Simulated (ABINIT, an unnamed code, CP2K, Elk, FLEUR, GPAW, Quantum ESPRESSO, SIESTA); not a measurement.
## TlF (P4/nmm, 4 atoms in the cell) computed with different codes at matched settings

Self-consistent single point, at a second geometry (lattice scaled by 0.98). First geometry:

```yaml
crystal:
  lattice:
    - [3.68893, 0.00000, 0.00000]
    - [0.00000, 3.68893, 0.00000]
    - [0.00000, 0.00000, 6.22358]
  atoms:
    - { symbol: Tl, position: [0.00000, 0.50000, 0.74417] }
    - { symbol: Tl, position: [0.50000, 0.00000, 0.25583] }
    - { symbol: F, position: [0.50000, 0.00000, 0.86423] }
    - { symbol: F, position: [0.00000, 0.50000, 0.13577] }
```

Shared settings, as the unnamed code writes them: kpoints.mp_grid.grid = 5 5 3; scf.occupations.method = fixed. Potentials and cutoffs stand in the table.

```tsv
code	model	ΔF from the first geometry (meV/atom)	pressure (GPa)	largest force (eV/Å)	gap on the mesh (eV)	cutoff
unnamed code	LDA (PW92), PAW files made with PBE	-16.3	-1.03	0.062	2.895	default
ABINIT	LDA (PW92), norm-conserving pseudopotentials (PseudoDojo nc-sr-04 LDA standard)	-16.6	-0.81	0.064	2.889	42 Ha
Quantum ESPRESSO	LDA (PZ), GBRV 1.5 ultrasoft (LDA) pseudopotentials	-16.6	-2.14	0.066	2.886	40 Ry
CP2K	LDA (Pade form), GPW, DZVP-MOLOPT-SR-GTH basis, GTH-PADE potentials (GTH_POTENTIALS)	-10.0	0.17	0.174	2.826	grid 550 Ry
FLEUR	LDA (Perdew-Zunger), all-electron FLAPW (FLEUR), scalar-relativistic valence	-16.2	–	0.014	2.935	Kmax 3.9 1/bohr
GPAW	LDA (Perdew-Wang 92), GPAW PAW datasets LDA (gpaw-data 1.0.1)	-17.9	–	0.041	2.827	950 eV
SIESTA	LDA PW92, numerical atomic orbitals TZP, PseudoDojo LDA standard norm-conserving potentials (rewritten from UPF to PSML)	-23.5	-1.62	0.145	2.880	grid 350 Ry
Elk	LDA (PW92), all-electron FP-LAPW, Elk's shipped species files, APW+lo basis with extra local orbitals	-16.4	–	0.028	2.888	rgkmax 8
```

For Quantum ESPRESSO (by 1.3 GPa) the energy change implies a higher mean pressure, against the two pressures, than for the other programs: a sign of finite-basis (Pulay) stress.

Size of the force on each atom (eV/Å): Sizes of forces hide their directions.

```
code                Tl1    Tl2     F3     F4
----------------  -----  -----  -----  -----
unnamed           0.062  0.062  0.033  0.033
ABINIT            0.064  0.064  0.054  0.054
Quantum ESPRESSO  0.066  0.066  0.036  0.036
CP2K              0.174  0.174  0.024  0.024
FLEUR             0.014  0.014  0.009  0.009
GPAW              0.041  0.041  0.001  0.001
SIESTA            0.043  0.043  0.145  0.145
Elk               0.028  0.028  0.006  0.006
```

A dash marks a value that a program does not give, or that is left out as unsure.

Gaps are read on the mesh.

On the unnamed code's run: spin-orbit coupling is off.

The spread over the programs that give each value: ΔF from the first geometry within 13.5 meV/atom; pressure within 2.31 GPa; largest force within 0.160 eV/Å; gap on the mesh within 0.109 eV.

CP2K and SIESTA use small atom-centred bases, whose incompleteness enters pressures, forces and empty levels differently from a plane-wave cutoff. FLEUR and Elk treat all electrons, but the usual bases taken here (sphere radii, linearisation, local orbitals, empty states) were not tested for convergence, so the values are no reference for the others. The unnamed code's pressure is given at a fixed set of plane waves, as the other plane-wave codes print theirs; with its correction for the finite basis it is -0.76 GPa (the shift of 0.27 GPa shows how far the cutoff is from converged). The pressure of GPAW is left out: its cutoff lies under the one at which its stress was checked. The same LDA comes in different parametrisations, which differ slightly. In the pressure, Quantum ESPRESSO (by 1.11) and CP2K (by 1.20) lie more than 1 GPa from the median of the plane-wave programs. In the force vectors, CP2K (by 0.111) and SIESTA (by 0.111) lie more than 0.08 eV/Å from the median of the plane-wave programs.

The starting cell comes from a database of computed structures (which also holds hypothetical and non-ambient phases and stackings), without a prior relaxation at this level. For this run, on top of that: lattice scaled by 0.98.

Keys are those of the unnamed code.
